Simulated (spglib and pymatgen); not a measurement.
# Sc7NiBr12: a form to analyse

Space group R-3, hexagonal axes (No. 148); a = b = 13.947 Å, c = 9.521 Å, α = β = 90.00°, γ = 120.00°

```
atom  site  symmetry       x       y       z
----  ----  --------  ------  ------  ------
Sc      3b       -3.  0.0000  0.0000  0.5000
Sc     18f         1  0.1607  0.1161  0.1466
Ni      3a       -3.  0.0000  0.0000  0.0000
Br     18f         1  0.3105  0.0811  0.0068
Br     18f         1  0.0513  0.1793  0.3349
```

Question: Which lines does a powder of this crystal give with Cu Kα radiation (λ = 1.54184 Å)?

Answer: Simulated powder pattern, Cu Kα, λ = 1.54184 Å (kinematic, ideal powder, no thermal factors, no anomalous dispersion; the 30 strongest lines at most, above 1 %, up to 2θ = 90°):

```tsv
2θ (°)	d (Å)	I/Imax (%)	hkl
11.84	7.477	3.1	(1 0 -1 1)
12.69	6.974	9.0	(1 1 -2 0)
17.39	5.100	2.5	(0 2 -2 1)
21.59	4.117	1.6	(3 -1 -2 1)+(2 1 -3 1)
23.80	3.739	1.2	(2 0 -2 2)
28.12	3.174	16	(0003)
28.24	3.160	47	(4 -3 -1 1)+(1 3 -4 1)
30.96	2.889	2.7	(1 1 -2 3)+(2 -1 -1 3)
32.69	2.740	100	(3 1 -4 2)+(4 -1 -3 2)
33.69	2.661	1.5	(5 -2 -3 1)+(3 2 -5 1)
37.56	2.395	1.6	(2 3 -5 2)+(5 -3 -2 2)
38.45	2.342	1.4	(0 5 -5 1)
40.64	2.220	1.2	(6 -4 -2 1)+(2 4 -6 1)
46.82	1.940	34	(4 -3 -1 4)+(1 3 -4 4)
46.98	1.934	34	(2 5 -7 0)+(5 2 -7 0)
55.51	1.655	7.7	(3 1 -4 5)+(4 -1 -3 5)
55.65	1.652	15	(2 5 -7 3)+(7 -2 -5 3)
55.72	1.650	7.4	(6 2 -8 1)+(8 -2 -6 1)
58.13	1.587	5.4	(0006)
58.41	1.580	17	(8 -6 -2 2)+(2 6 -8 2)
68.50	1.370	10	(6 2 -8 4)+(8 -2 -6 4)
75.43	1.260	3.4	(4 -3 -1 7)+(1 3 -4 7)
75.61	1.258	3.4	(8 -6 -2 5)+(2 6 -8 5)
75.79	1.255	6.6	(1 9 -10 1)+(11 -5 -6 1)
77.86	1.227	13	(7 -2 -5 6)+(2 5 -7 6)
78.10	1.224	13	(10 -1 -9 2)+(5 6 -11 2)
86.85	1.121	4.8	(3 1 -4 8)+(4 -1 -3 8)
87.20	1.118	9.9	(11 -5 -6 4)+(1 9 -10 4)
87.32	1.117	5.1	(9 3 -12 0)+(3 9 -12 0)
```

Structure: Materials Project mp-1190159, relaxed with DFT. (spglib and pymatgen; tolerance 0.01 Å.)
